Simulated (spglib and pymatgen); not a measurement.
```cif
data_Er8Ge16Pt8
_chemical_formula_sum 'Er8 Ge16 Pt8'
_space_group_name_H-M_alt 'Immm'
_space_group_IT_number 71
_space_group_name_Hall '-I 2 2'
_cell_length_a 4.31859
_cell_length_b 8.75357
_cell_length_c 16.47877
_cell_angle_alpha 90.000
_cell_angle_beta 90.000
_cell_angle_gamma 90.000
loop_
_atom_site_label
_atom_site_type_symbol
_atom_site_symmetry_multiplicity
_atom_site_Wyckoff_symbol
_atom_site_fract_x
_atom_site_fract_y
_atom_site_fract_z
_atom_site_occupancy
Er1 Er 4 j 0.00000 0.50000 0.20043 1
Er2 Er 4 g 0.00000 0.26312 0.00000 1
Ge1 Ge 8 l 0.00000 0.14986 0.20109 1
Ge2 Ge 4 i 0.00000 0.00000 0.42621 1
Ge3 Ge 4 j 0.50000 0.00000 0.07306 1
Pt1 Pt 8 l 0.00000 0.25039 0.35265 1
```

How many optical modes are there at Γ, of which symmetry, and which show in IR and Raman spectra?

Point group mmm, 16 atoms in the primitive cell, 48 modes. Γ = 8Ag + 3B1g + 5B2g + 8B3g + 2Au + 8B1u + 8B2u + 6B3u. Acoustic: B1u + B2u + B3u. IR active: 7B1u + 7B2u + 5B3u. Raman active: 8Ag + 3B1g + 5B2g + 8B3g. Silent: 2Au. (Labels as in phonopy's character tables, standard setting.)

Coordinates from mp-17760 of the Materials Project (computed, not measured). By spglib and pymatgen, symprec 0.01 Å.
